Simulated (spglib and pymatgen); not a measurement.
**NdTe2 structure problem**

A powder of NdTe$_{2}$ is tetragonal.

Simulated powder pattern, Mo Kα, λ = 0.71073 Å (kinematic, ideal powder, no thermal factors, no anomalous dispersion; the 18 strongest lines at most, above 1 %, up to 2θ = 45°):

```tsv
2θ (°)	I/Imax (%)
12.68	16
12.78	23
13.35	38
13.54	100
15.59	97
16.14	55
18.12	69
22.57	37
24.14	18
24.36	35
25.73	26
28.42	13
29.09	18
29.18	24
30.22	30
30.35	18
33.91	15
41.22	11
```

### Question
Index the lines and give the lattice centring and cell parameters.

### Answer
Centring P, a = 4.514 Å, b = 4.514 Å, c = 9.171 Å, α = 90.00°, β = 90.00°, γ = 90.00°. Lines: 12.68° (102), 12.78° (110), 13.35° (003), 13.54° (111), 15.59° (112), 16.14° (103), 18.12° (200), 22.57° (203), 24.14° (105), 24.36° (213), 25.73° (220), 28.42° (106), 29.09° (223), 29.18° (311), 30.22° (312), 30.35° (215), 33.91° (216), 41.22° (420). The structure behind the pattern has space group P4/nmm, origin choice 1 (No. 129); the lines alone need not fix it.

Structure: Materials Project mp-2550, relaxed with DFT. By spglib and pymatgen, symprec 0.01 Å.
